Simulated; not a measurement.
Output of an unnamed-code run (abridged):

```
WARN the atoms were moved onto the symmetric positions of the space group found under crystal.symmetry.tolerance 1.0e-5 (fractional …
WARN dft: RAYON_NUM_THREADS=1 ignored (pool sized by the plan → 1); use --threads N
Pseudopotentials: kind: paw
Pseudopotential: Co, paw, valence charge 17
Crystal: 4 atoms, lattice volume = 82.563 Å³
Basis set: ecut = 420 eV, 1559 PW (Γ), exchange–correlation on 36×36×216 points (8 copies of the dense FFT grid, shifted against one another)
Bands: 48, of which v1, the nominal top of the filled ones, is band 34 counted from 1 (33 counted from 0)
Symmetry: 6 space group operations
Space group: P3m1 (ITA 156), of the structure as read, at distance tolerance 4.4e-5 Å
Magnetic group: BNS 156.49 (UNI 1279), of the structure as read, at distance tolerance 4.4e-5 Å
k-points: 27 of 225 (time reversal used)
Initial density: superposition of atomic densities (neutral atoms: chi_scale 0, normalization atom)
Starting moments: Σ|m| = 12 μB on 4 of 4 sites
Initial wavefunctions: pseudopotential atomic-orbital guess
Eigensolver: davidson
Functional: x = pbe(κ = 0.804, μ = 0.2195149727645171), c = pbe(β = 0.06672455060314922)
SCF iter   1: F=—  HF=-20502.121153 eV  |F-HF|=—  |Δ(HF+E_count)|=         —  Δρ=1.22e-1 (↑1.22e-1 ↓5.99e-2)  dr2=6.26e0  dr2_m=5.77e0  M=7.379 μB ∫|m|=7.650 μB  β_m=0.30  ethr=3.10e-3  ⟨swp⟩=11.4  Hψ=13061  notcnv=0  defer=10
Mixer restart at iter 1: flushing history
all-band conjugate gradients solve this SCF's bands
preconditioner: auto → LDOS
spin=Collinear: LDOS preconditioning applied to the charge; magnetization (m = ρ↑ − ρ↓) channel mixes plain (no charge-response kernel on spin).
SCF iter   2: F=—  HF=-20500.781358 eV  |F-HF|=—  |Δ(HF+E_count)|=    1.34e0  Δρ=6.27e-2 (↑5.87e-2 ↓6.27e-2)  dr2=4.74e-1  dr2_m=2.74e0  M=7.263 μB ∫|m|=7.630 μB  β_m=0.45  ethr=3.10e-3  ⟨swp⟩=2.0  Hψ=4405  notcnv=0  defer=252
   [... lines left out ...]
SCF iter  20: F=-20503.135915 eV  HF=-20503.135920 eV  |F-HF|=4.71e-6  |Δ(HF+E_count)|=   4.56e-7  S|Δr|=    0.00e0  Δρ=2.86e-5 (↑6.19e-6 ↓2.86e-5)  dr2=4.83e-6  dr2_m=1.22e-7  M=6.751 μB ∫|m|=7.387 μB  β_m=1.00  ethr=3.35e-11  ⟨swp⟩=2.5  Hψ=4295  [...]
SCF iter  21: F=-20503.135919 eV  HF=-20503.135920 eV  |F-HF|=9.67e-7  |Δ(HF+E_count)|=   6.63e-8  S|Δr|=    0.00e0  Δρ=2.29e-5 (↑7.71e-6 ↓2.29e-5)  dr2=1.03e-6  dr2_m=5.31e-8  M=6.751 μB ∫|m|=7.387 μB  β_m=1.00  ethr=3.35e-11  ⟨swp⟩=3.1  Hψ=4896  [...]
SCF iter  22: F=-20503.135917 eV  HF=-20503.135920 eV  |F-HF|=2.13e-6  |Δ(HF+E_count)|=   1.58e-8  S|Δr|=    0.00e0  Δρ=3.27e-5 (↑6.77e-6 ↓3.27e-5)  dr2=2.25e-6  dr2_m=1.33e-7  M=6.751 μB ∫|m|=7.387 μB  β_m=1.00  ethr=3.35e-11  ⟨swp⟩=2.6  Hψ=4284  [...]
SCF iter  23: F=-20503.135920 eV  HF=-20503.135920 eV  |F-HF|=8.37e-9  |Δ(HF+E_count)|=   5.25e-8  S|Δr|=    0.00e0  Δρ=1.81e-6 (↑9.33e-7 ↓1.81e-6)  dr2=1.04e-8  dr2_m=3.40e-10  M=6.751 μB ∫|m|=7.387 μB  ethr=3.35e-11  ⟨swp⟩=5.9  Hψ=9966  notcnv=0
SCF 1 converged in 23 iterations: F = -20503.135920 eV  dr2 = 1.04e-8
Stability not checked (fill_not_monotonic)
SCF converged after 23 iterations
an eigenvalue changed by more than its tolerance at an iteration that met the thresholds in force, so the SCF went on 2 times, its first undamped step at …
Magnetization: 6.7508 μB (37.3754 up, 30.6246 down)
Absolute magnetization: 7.3897 μB (∫|ρ↑−ρ↓|, with the PAW one-centre terms)
Spin contamination: 0.1337 ħ² per cell (⟨S²⟩ above its minimum at these occupations)
Per-site moments (μB) at R_I (Å): [(1.7760291618722972, 1.0048385369493127), (1.7264916054076946, 1.0048385369493127), (1.7962597982403816, 1.0048385369493127), (1.72117410058542, 1.0048385369493127)]
Free energy (F): -20503.135920 eV
Harris-Foulkes:  -20503.135920 eV  (|F-HF|=8.37e-9)
Internal energy: -20503.167228 eV  (E = F + TS)
E sigma→0 (E₀):  -20503.146356 eV
Entropy (-TS):   0.031309 eV (7.827 meV/atom)
Fermi energy:    7.529918 eV
--- Per-component energies (eV) ---
  E_band       = -1736.540485
  E_kinetic    = 1815.375680
  E_local      = -67437.911925  (includes V_loc(G=0)·N_el)
  E_nonlocal   = 1820.036510
  E_hartree    = 32422.397961
  E_xc         = -634.780083
  E_vxc        = -818.992611  (∫ρ·V_xc dr)
  E_paw        = -6063.759347  (= ΣΔE_a)
  E_vpaw       = -1959.837336  (= ΣTr[D̂ρ^β])
  E_aug_tail   = 0.000324  (compensation charges beyond the density's cutoff)
  E_ewald      = 17575.473652
  E_smearing   = 0.031309  (= −TS)
  E_closure    = -0.000000  (closes the sum)
  Σ components = -20503.135920   (vs F -20503.135920, Δ=0.00e0)
--- Forces (eV/Å), atoms counted from 1 ---
  atom   1  Co    -0.00000000    -0.00000000    -0.20015142
  atom   2  Co    -0.00000000     0.00000000    -0.52515870
  atom   3  Co     0.00000000     0.00000000     0.13259535
  atom   4  Co     0.00000000     0.00000000     0.59271275
  max |Σ_I F_I| component: 2.01e-6 eV/Å
--- Stress (GPa, compression-positive) ---
        3.011323       0.000000       0.000000
       -0.000000       3.011323      -0.000000
        0.000000      -0.000000       0.237237
  P = ⅓ Tr σ = 2.0866 GPa (20.866 kbar)
  The stress holds the Pulay correction. Without it, at fixed plane waves, as pw.x and ABINIT print it: P = 1.9911 GPa
--- Band table (eV; the first three rows and the last of 54) ---
  k-point 0 ↑: bands = ["-88.6781", "-88.6332", "-88.5598", "-88.5001", "-52.0706", "-51.9590", "-51.8348", "-51.7665", "-51.7622", "-51.7622", "-51.7000", "-51.7000", "-51.6067", "-51.6067", "-51.5521", "-51.5521", "-1.3523", "0.0063", "1.5141", [...]
  k-point 1 ↑: bands = ["-88.6758", "-88.6313", "-88.5579", "-88.4981", "-52.0663", "-51.9575", "-51.8360", "-51.7745", "-51.7672", "-51.7656", "-51.7115", "-51.7030", "-51.6194", "-51.6098", "-51.5649", "-51.5552", "-1.1908", "0.1591", "1.6571", [...]
  k-point 2 ↑: bands = ["-88.6693", "-88.6259", "-88.5524", "-88.4926", "-52.0540", "-51.9543", "-51.8427", "-51.8052", "-51.7752", "-51.7721", "-51.7417", "-51.7117", "-51.6548", "-51.6185", "-51.6009", "-51.5639", "-0.7201", "0.5958", "2.0537", [...]
  k-point 26 ↓: bands = ["-86.5024", "-86.4753", "-86.3341", "-86.3003", "-49.9465", "-49.9430", "-49.9246", "-49.8743", "-49.8203", "-49.8128", "-49.7482", "-49.7178", "-49.7175", "-49.6930", "-49.6290", "-49.5915", "4.5379", "4.6216", "4.6241", [...]
```

The structure:

```xyz
4
Lattice="2.4360 0.0000 0.0000 -1.2180 2.1096 0.0000 0.0000 0.0000 16.0661" Properties=species:S:1:pos:R:3 pbc="T T T"
Co     0.0000     0.0000    11.0661
Co     0.0000     0.0000     7.0220
Co     0.0000     1.4064     5.0000
Co     1.2180     0.7032     9.0441
```
Moments meant for the start (each program seeds them in its own way; μB, in the order of the atoms Co Co Co Co): 3.0 3.0 3.0 3.0.

Task: Write an input that gives this output.

Result: Other spellings and defaults could give the same log, and not every line can be read from it. The input that was run (DFT, PBE, plane waves, default PAW files):

Input for the unnamed code:
```yaml
# Co
crystal:
  lattice:
    - [2.435972, 0.000000, 0.000000]
    - [-1.217986, 2.109614, 0.000000]
    - [0.000000, 0.000000, 16.066100]
  atoms:
    - { symbol: Co, position: [0.000000, 0.000000, 0.688786], spin: 3.0 }
    - { symbol: Co, position: [0.000000, 0.000000, 0.437069], spin: 3.0 }
    - { symbol: Co, position: [0.333333, 0.666667, 0.311214], spin: 3.0 }
    - { symbol: Co, position: [0.666667, 0.333333, 0.562931], spin: 3.0 }
basis:
  ecutwfc: 420.0
kpoints:
  mp_grid: { grid: [15, 15, 1] }
hamiltonian:
  xc: pbe
  pseudopotentials: { kind: paw }
magnetization:
  spin_polarized: true
scf:
  occupations: { method: cold, width: 0.272 }
output:
  forces: true
  eigenvalues: true
  stress: true
```

The starting cell comes from a database of computed structures (which also holds hypothetical and non-ambient phases and stackings), without a prior relaxation at this level. The slab is cut from that crystal, and its faces are unrelaxed. Its lattice was rescaled in the plane by a random factor within 2.5 % of one. The magnetic order is the one reached from the typed start; others were not searched systematically. The two faces of this cut differ, and no dipole correction was used.

The unnamed code is a quantum-chemistry and plane-wave program.
